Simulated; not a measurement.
Input:

Input for the program:
```yaml
crystal:
  periodic: [false, false, false]
  atoms:
    - {symbol: Si, position_ang: [-0.02004735, 0.36256700, 1.41081907]}
    - {symbol: Si, position_ang: [-0.01610427, 0.06112487, -0.79412704]}
    - {symbol: H, position_ang: [-1.13083033, -0.50324208, 1.93284140]}
    - {symbol: H, position_ang: [1.12573812, -0.45780237, 1.93042213]}
    - {symbol: H, position_ang: [0.00241753, -1.11050301, -1.73567230]}
    - {symbol: H, position_ang: [-1.19164750, 0.78615251, -1.36231435]}
    - {symbol: H, position_ang: [1.13473580, 0.82389927, -1.36340375]}
basis:
  gaussian:
    orbitals: def2-TZVP
hamiltonian:
  xc: b3lyp
  dispersion: d3bj
total_charge: -1
relax: {f_tol: 0.002, max_steps: 150}
```

Task: What final total energy does it print?

Result: -582.06528 Eh (B3LYP-D3(BJ)/def2-TZVP). The basis has 104 functions.

It need not be the lowest isomer of its formula. Whether it binds its extra electron was not tested at this geometry.
